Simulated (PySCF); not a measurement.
Gas-phase reaction: SnCl₄ + H₂ ⇌ SnCl₂ + 2 HCl

Computed with PySCF and rigid-rotor harmonic-oscillator thermochemistry at 1 bar. † marks an energy on the PBE0/def2-TZVP geometry and frequencies. CCSD(T) freezes the core. All species are closed-shell singlets. B3LYP is the form with VWN-RPA correlation. Sn: scalar-relativistic def2 core potential, no spin-orbit coupling. CCSD(T) isn't extrapolated to the basis-set limit; its ΔH°(298 K) is 98.7 kJ in def2-SVP and 96.1 kJ in def2-TZVPP. The harmonic model lacks anharmonicity and excited electronic states, which grow with temperature; levels with a mode under 35 cm⁻¹ are left out. Soft modes under 120 cm⁻¹ make the harmonic entropy rough for SnCl₄, SnCl₂.

ΔH° and ΔS° at 298 K: B3LYP/def2-TZVP† 64 kJ, 181 J/K; BLYP/def2-TZVP† 46 kJ, 181 J/K; CCSD(T)/def2-SVP† 99 kJ, 181 J/K; CCSD(T)/def2-TZVPP† 96 kJ, 181 J/K.

Question: With the heat capacities included, give log10 K (1 bar) at 500, 800, 1000, 1600, 2500 K from B3LYP/def2-TZVP†, BLYP/def2-TZVP†, CCSD(T)/def2-SVP†, CCSD(T)/def2-TZVPP†.

Answer: 
```tsv
T (K)	B3LYP/def2-TZVP†	BLYP/def2-TZVP†	CCSD(T)/def2-SVP†	CCSD(T)/def2-TZVPP†
500	2.7	4.5	-0.9	-0.7
800	5.0	6.1	2.7	2.9
1000	5.7	6.6	3.8	4.0
1600	6.6	7.2	5.5	5.5
2500	7.0	7.4	6.3	6.4
```
